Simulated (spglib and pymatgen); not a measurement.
```
Co3Sn2
1.0
    7.00956     0.00000     0.00000
    0.00000     5.24708     0.00000
    0.00000     0.00000     8.17431
Co Sn
12 8
Direct
  0.91653   0.25000   0.12584
  0.08347   0.75000   0.87416
  0.58347   0.75000   0.62584
  0.41653   0.25000   0.37416
  0.23397   0.00884   0.12258
  0.76603   0.99116   0.87742
  0.26603   0.99116   0.62258
  0.73397   0.00884   0.37742
  0.73397   0.49116   0.37742
  0.26603   0.50884   0.62258
  0.76603   0.50884   0.87742
  0.23397   0.49116   0.12258
  0.60094   0.25000   0.64775
  0.39906   0.75000   0.35225
  0.89906   0.75000   0.14775
  0.10094   0.25000   0.85225
  0.56151   0.25000   0.09224
  0.43849   0.75000   0.90776
  0.93849   0.75000   0.59224
  0.06151   0.25000   0.40776
```

Problem. Compute the reciprocal basis b1, b2, b3 (a_i·b_j = 2π δ_ij).

Solution. rows in 1/Å:
```
0.8964  0.0000  0.0000
0.0000  1.1975  0.0000
0.0000  0.0000  0.7687
```

Zone volume 0.8250 Å⁻³.

Problem. Reduce the Γ-centred 6×8×6 Monkhorst–Pack mesh by symmetry and time reversal: how many points are left?

Solution. 80 of 288.

Coordinates from mp-1190274 of the Materials Project (computed, not measured). (spglib and pymatgen; tolerance 0.01 Å.)
